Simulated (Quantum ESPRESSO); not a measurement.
```xyz
8
Lattice="0.0000 4.0225 4.0831 4.0225 0.0000 4.0831 4.0225 4.0225 0.0000" Properties=species:S:1:pos:R:3 pbc="T T T"
Al     2.0113     2.0113     2.0416
Al     0.0000     0.0000     0.0000
Tl     6.0338     6.0338     6.1247
Tl     4.0225     4.0225     4.0831
O      1.0056     1.0056     1.0208
O      1.0056     3.0169     3.0624
O      3.0169     3.0169     1.0208
O      3.0169     1.0056     3.0624
```
The cell was made here from a computed Materials Project entry: strained by +1 % along the cube axis and by -0.5 % across it, atoms relaxed (PBE without dispersion, pw.x of a modified build of Quantum ESPRESSO, symmetry kept). The parent is AlTlO2 in Fd-3m; whether this form has been observed was not checked. Stability against distortions was not tested.

A lattice sum over point charges, one formal value an element (Al +3, Tl +1, O -2), with no Sternheimer factor, costs far less than a self-consistent run. Taken along the main axis of each site's self-consistent tensor, it gives:

```
site                  V along that axis, point charges (a.u.)
--------------------  ---------------------------------------
Tl (atoms 3, 4)                                         0.001
O (atoms 5, 6, 7, 8)                                    0.251
```

Q: How do the values of the PAW reconstruction of the field gradient on a scalar-relativistic PBE ground state (Quantum ESPRESSO, JTH datasets) compare?

A: 
```json
[
 {"site": "Tl", "Vzz, PAW (a.u.)": "0.065", "PAW over point charges": "–"},
 {"site": "O", "Vzz, PAW (a.u.)": "0.218", "PAW over point charges": "0.9"}
]
```
  Cores are frozen. Against all-electron runs on small test molecules, this scheme's |Vzz| missed by −2 to +6 % on O. Tl had no test against all-electron runs. Spin–orbit coupling is left out, a limit on Tl.
